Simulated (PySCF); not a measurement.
Gas-phase reaction: ZnCl2 + H2 → ZnH2 + Cl2

Method: PySCF energies plus ideal-gas RRHO corrections (1 bar). † marks an energy on the PBE0/def2-TZVP geometry and frequencies; other levels use their own. 6-31G* has spherical d functions here. All species are closed-shell singlets. B3LYP is the form with VWN-RPA correlation. Zn: all electrons, no relativistic terms. ZnH2: computed as isolated molecules; such fragments, hydroxides, amides, oligomers or adducts are transient or little studied in the gas. The harmonic model lacks anharmonicity and excited electronic states, which grow with temperature; levels with a mode under 35 cm⁻¹ are left out. Soft modes under 120 cm⁻¹ make the harmonic entropy rough for ZnCl2.

```tsv
level	ΔE electronic, kJ	ΔH°(298 K), kJ	ΔS°(298 K), J/K	ΔG°(1600 K), kJ
B3LYP/6-31G*	447	442	16	426
HF/6-31G*	494	488	15	474
HF/def2-TZVP†	454	451	16	436
PBE/def2-TZVP†	387	384	16	369
PBE0/def2-SVP†	426	423	16	408
r2SCAN/def2-TZVP†	419	416	16	401
```
ΔH° is lowest at PBE/def2-TZVP† and highest at HF/6-31G*. No reference value is set beside these.
